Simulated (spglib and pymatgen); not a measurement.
Space group P4/nmm, origin choice 1 (No. 129); a = 3.879 Å, b = 3.879 Å, c = 7.583 Å, α = 90.00°, β = 90.00°, γ = 90.00°

| atom | site | symmetry | x | y | z |
|---|---|---|---|---|---|
| Ca | 2c | 4mm | 0.0000 | 0.5000 | 0.3138 |
| Co | 2a | -4m2 | 0.0000 | 0.0000 | 0.0000 |
| Si | 2c | 4mm | 0.5000 | 0.0000 | 0.1534 |

In the conventional cell, repeated periodically, the Ca atom at (0.0000, 0.5000, 0.3138) of the first cell is replaced by Sc; no atom relaxes.

**Question.** Give the symmetry of the changed crystal and its independent sites.

**Answer.** Tetragonal, point group 4mm (order 8, from 16), Pearson symbol tP6. (No energy is implied.) Sites in one of the equivalent settings:

Space group P4mm (No. 99); a = b = 3.8790 Å, c = 7.5832 Å, α = β = γ = 90.00°

```csv
atom,site,symmetry,x,y,z
Sc,1a,4mm,0.0000,0.0000,0.3138
Ca,1b,4mm,0.5000,0.5000,0.6862
Co,2c,2mm.,0.0000,0.5000,0.0000
Si,1a,4mm,0.0000,0.0000,0.8466
Si,1b,4mm,0.5000,0.5000,0.1534
```

The structure is the DFT-relaxed one (GGA, GGA+U or r2SCAN) of Materials Project entry mp-1018658. (spglib and pymatgen; tolerance 0.01 Å.)
